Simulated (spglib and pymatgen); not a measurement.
## Rb2B2Se7 structure problem

Here is the system:

```xyz
22
Lattice="8.0489 -3.6845 0.0000 8.0489 3.6845 0.0000 -6.8601 0.0000 10.7449" Properties=species:S:1:pos:R:3 pbc="T T T"
Rb     6.1220    -2.0284     5.6037
Rb     3.1156     2.0284     5.1412
Rb    -0.3144    -2.0284    10.5137
Rb     9.5521     2.0284     0.2312
B      7.5194     1.6904     3.7504
B      1.7183    -1.6904     6.9945
B      5.1484     1.6904     1.6220
B      4.0893    -1.6904     9.1228
Se    10.0429    -1.5048     0.2028
Se    -0.8052     1.5048    10.5421
Se     2.6248    -1.5048     5.1697
Se     6.6129     1.5048     5.5752
Se     5.9653    -0.8970     8.9784
Se     3.2724     0.8970     1.7665
Se    -0.1577    -0.8970     7.1389
Se     9.3954     0.8970     3.6060
Se    -3.9768     0.1244     8.2707
Se    13.2145    -0.1244     2.4742
Se     9.7845     0.1244     7.8467
Se    -0.5468    -0.1244     2.8982
Se     2.9038    -0.3670     8.0587
Se     6.3339     0.3670     2.6862
```

### Question
Determine the space group and list the independent atoms.

### Answer
Monoclinic, point group 2/m, Pearson symbol mS44; the primitive cell holds 22 atoms. Sites, in one of the equivalent choices of origin:

Space group C2/c (No. 15); a = 16.0978 Å, b = 7.3691 Å, c = 12.7481 Å, α = 90.00°, β = 122.56°, γ = 90.00°

| atom | site | symmetry | x | y | z |
|---|---|---|---|---|---|
| Rb | 8f | 1 | 0.1026 | 0.2247 | 0.5215 |
| B | 8f | 1 | 0.3841 | 0.2294 | 0.1510 |
| Se | 8f | 1 | 0.1319 | 0.2958 | 0.0189 |
| Se | 8f | 1 | 0.2733 | 0.1217 | 0.1644 |
| Se | 8f | 1 | 0.0810 | 0.0169 | 0.7697 |
| Se | 4e | 2 | 0.0000 | 0.5498 | 0.2500 |

Structure: Materials Project mp-16184, relaxed with DFT. Worked out with spglib and pymatgen to 0.01 Å.
